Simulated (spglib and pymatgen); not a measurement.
Simulated powder pattern, Co Kα, λ = 1.79026 Å (kinematic, ideal powder, no thermal factors, no anomalous dispersion; the 14 strongest lines at most, above 1 %, up to 2θ = 90°):

```tsv
2θ (°)	I/Imax (%)
16.54	41
24.53	21
24.93	26
29.74	100
30.07	85
33.44	31
35.26	49
39.18	15
49.39	44
50.29	17
57.51	19
57.71	18
59.72	28
60.30	17
```

### Question
Pick the candidate that matches the pattern.
A) HfTlF5, P2₁/c (No. 14), a = 7.4474 Å, b = 7.8469 Å, c = 7.8449 Å, α = γ = 90.00°, β = 116.91°
B) TlBF4, Pnma (No. 62), a = 9.0731 Å, b = 5.5394 Å, c = 7.2535 Å, α = β = γ = 90.00°
C) RbNi2F6, Imma (No. 74), a = 7.1191 Å, b = 7.4360 Å, c = 9.9663 Å, α = β = γ = 90.00°
D) RbTlF4, Pbcm (No. 57), a = 6.2220 Å, b = 8.2928 Å, c = 8.4260 Å, α = β = γ = 90.00°

### Answer
D, RbTlF4, Pbcm (No. 57), a = 6.2220 Å, b = 8.2928 Å, c = 8.4260 Å, α = β = γ = 90.00°

Other candidates: RbNi2F6, DFT-relaxed, Materials Project mp-1179708; TlBF4, DFT-relaxed, Materials Project mp-30548; HfTlF5, DFT-relaxed, Materials Project mp-1212176.

Coordinates from mp-27210 of the Materials Project (computed, not measured). Worked out with spglib and pymatgen to 0.01 Å.
